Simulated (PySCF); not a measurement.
BHN, SMILES [B]=N (connectivity only; charge and spin as stated), charge +1, multiplicity 1.

Coordinates come from a ωB97X-D3(BJ)/def2-TZVPD optimisation. The spin state was assumed, not searched. The isomer is the one that the SMILES or the coordinates give; other isomers of the formula were not compared.

All values below come from PBE/def2-TZVPD run with PySCF.

Gas-phase values at a fixed geometry.

**Question.** Estimate the frontier levels, gap, dipole moment and polarisability. (The exact figures need the calculation; the answer reports its results.)

**Answer.** 
```
Quantity                                                           Value
------------------------------------------------  ----------------------
highest occupied level                                         -15.92 eV
lowest empty level                                             -15.53 eV
orbital gap                                                      0.39 eV
dipole moment about the centre of nuclear charge                  3.29 D
mean static polarisability                          25.0 bohr³ (3.70 Å³)
polarisability, principal values                  19.7, 27.6, 27.6 bohr³
```
